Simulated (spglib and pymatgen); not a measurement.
# Ho(Al2Fe)4: a form to analyse

Ho(Al2Fe)4: tetragonal, a = 8.6946 Å, b = 8.6946 Å, c = 4.9840 Å, α = 90.00°, β = 90.00°, γ = 90.00°.

**Question.** Give the spacings of the planes (3 -1 3) and (302) and the angle between them.

**Answer.** d(3 -1 3) = 1.422 Å, d(302) = 1.890 Å, angle between normals 14.3°; both lie in the zone [-2 3 3].

**Question.** Compute d for (1 -1 2) and (2 3 -1) and their interplanar angle.

**Answer.** d(1 -1 2) = 2.309 Å, d(2 3 -1) = 2.171 Å, angle between normals 118.0°; both lie in the zone [-1 1 1].

**Question.** Compute d for (0 -1 1) and (-2 3 2) and their interplanar angle.

**Answer.** d(0 -1 1) = 4.324 Å, d(-2 3 2) = 1.733 Å, angle between normals 72.2°; both lie in the zone [-5 -2 -2].

Structure: Materials Project mp-31179, relaxed with DFT. By spglib and pymatgen, symprec 0.01 Å.
